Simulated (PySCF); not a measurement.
Gas-phase reaction: GaH2Cl + 2 GaCl ⇌ 2 GaH + GaCl3

Computed with PySCF (xtb for GFN2) and rigid-rotor harmonic-oscillator thermochemistry at 1 bar. † marks an energy on the PBE0/def2-TZVP geometry and frequencies; other levels use their own. MP2 freezes the core. All species are closed-shell singlets. B3LYP is the form with VWN-RPA correlation. Ga: all electrons, no relativistic terms. GaH2Cl, GaH: computed as isolated molecules; such fragments, hydroxides, amides, oligomers or adducts are transient or little studied in the gas. MP2 isn't extrapolated to the basis-set limit; its ΔH°(298 K) is 169.9 kJ in def2-SVP and 188.0 kJ in def2-TZVPP. The harmonic model lacks anharmonicity and excited electronic states, which grow with temperature; levels with a mode under 35 cm⁻¹ are left out.

ΔH° and ΔS° at 298 K: B3LYP/def2-TZVP† 203 kJ, -20 J/K; GFN2-xTB 177 kJ, -12 J/K; M06-2X/def2-TZVP† 180 kJ, -20 J/K; MP2/def2-TZVPP† 188 kJ, -20 J/K; PBE/def2-TZVP† 204 kJ, -20 J/K; PBE0/def2-TZVP 195 kJ, -20 J/K.

Task: With the heat capacities included, give log10 K (1 bar) at 800, 1200, 1400, 1600, 2500 K from B3LYP/def2-TZVP†, GFN2-xTB, M06-2X/def2-TZVP†, MP2/def2-TZVPP†, PBE/def2-TZVP†, PBE0/def2-TZVP.

Result: 
```
T (K)  B3LYP/def2-TZVP†  GFN2-xTB  M06-2X/def2-TZVP†  MP2/def2-TZVPP†  PBE/def2-TZVP†  PBE0/def2-TZVP
-----  ----------------  --------  -----------------  ---------------  --------------  --------------
800               -14.1     -12.0              -12.6            -13.2           -14.2           -13.6
1200               -9.6      -8.0               -8.6             -9.0            -9.7            -9.3
1400               -8.3      -6.9               -7.5             -7.8            -8.4            -8.0
1600               -7.4      -6.0               -6.6             -6.9            -7.4            -7.1
2500               -4.9      -3.8               -4.4             -4.6            -4.9            -4.7
```
